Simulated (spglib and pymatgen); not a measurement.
Space group C222₁ (No. 20); a = 8.7991 Å, b = 13.7233 Å, c = 11.6045 Å, α = 90.00°, β = 90.00°, γ = 90.00°

```json
[
 {"atom": "Na", "site": "4b", "symmetry": ".2.", "x": "0.0000", "y": "0.0660", "z": "0.7500"},
 {"atom": "Na", "site": "4a", "symmetry": "2..", "x": "0.4096", "y": "0.0000", "z": "0.0000"},
 {"atom": "Na", "site": "8c", "symmetry": "1", "x": "0.1972", "y": "0.3009", "z": "0.3300"},
 {"atom": "Na", "site": "8c", "symmetry": "1", "x": "0.2252", "y": "0.3776", "z": "0.0428"},
 {"atom": "Na", "site": "8c", "symmetry": "1", "x": "0.0877", "y": "0.1375", "z": "0.0829"},
 {"atom": "In", "site": "8c", "symmetry": "1", "x": "0.4567", "y": "0.2128", "z": "0.1221"},
 {"atom": "In", "site": "8c", "symmetry": "1", "x": "0.3251", "y": "0.0525", "z": "0.2755"}
]
```

### Question
What layers does a cut along (100) meet, and what is the surface unit cell?

### Answer
Surface mesh 11.605 Å × 13.723 Å, angle 90.0°, area 159.25 Å². The stacking repeats (up to a lateral shift) every 4.400 Å. Layers (atoms within 0.1 Å grouped), per mesh:

| layer | height (Å) | atoms | gap to next (Å) |
|---|---|---|---|
| 1 | 0.00 | In2 | 0.20 |
| 2 | 0.20 | Na2 | 0.25 |
| 3 | 0.44 | Na2 | 0.44 |
| 4 | 0.88 | Na2 | 0.25 |
| 5 | 1.13 | Na2 | 0.20 |
| 6 | 1.32 | In2 | 0.76 |
| 7 | 2.08 | Na3 | 0.40 |
| 8 | 2.48 | In2 | 0.38 |
| 9 | 2.86 | Na2 | 0.38 |
| 10 | 3.24 | In2 | 0.40 |
| 11 | 3.64 | Na3 | 0.76 |

Structure: Materials Project mp-31430, relaxed with DFT. Worked out with spglib and pymatgen to 0.01 Å.
